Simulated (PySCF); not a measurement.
Gas-phase reaction: 3 SiF4 + SiH4 ⇌ 4 SiHF + 4 F2

Computed with PySCF and rigid-rotor harmonic-oscillator thermochemistry at 1 bar. † marks an energy on the PBE0/def2-TZVP geometry and frequencies; other levels use their own. CCSD(T) freezes the core. 6-31G* has spherical d functions here. All species are closed-shell singlets. SiHF: computed as isolated molecules; such fragments, hydroxides, amides, oligomers or adducts are transient or little studied in the gas. CCSD(T) isn't extrapolated to the basis-set limit; its ΔH°(298 K) is 3892.0 kJ in def2-SVP and 4135.4 kJ in def2-TZVPP. The harmonic model lacks anharmonicity and excited electronic states, which grow with temperature; levels with a mode under 35 cm⁻¹ are left out.

```
level               ΔE electronic, kJ  ΔH°(298 K), kJ  ΔS°(298 K), J/K  ΔG°(1000 K), kJ
------------------  -----------------  --------------  ---------------  ---------------
BLYP/def2-TZVP†                  3876            3828              708             3127
CCSD(T)/def2-SVP†                3940            3892              708             3191
HF/6-31G*                        4297            4249              713             3542
HF/def2-TZVP†                    4434            4386              708             3685
M06-2X/def2-TZVP†                4298            4250              708             3549
LDA/def2-TZVP†                   4197            4149              708             3448
ωB97M-V/def2-TZVP†               4144            4097              708             3395
```
ΔH° is lowest at BLYP/def2-TZVP† and highest at HF/def2-TZVP†. No reference value is set beside these.
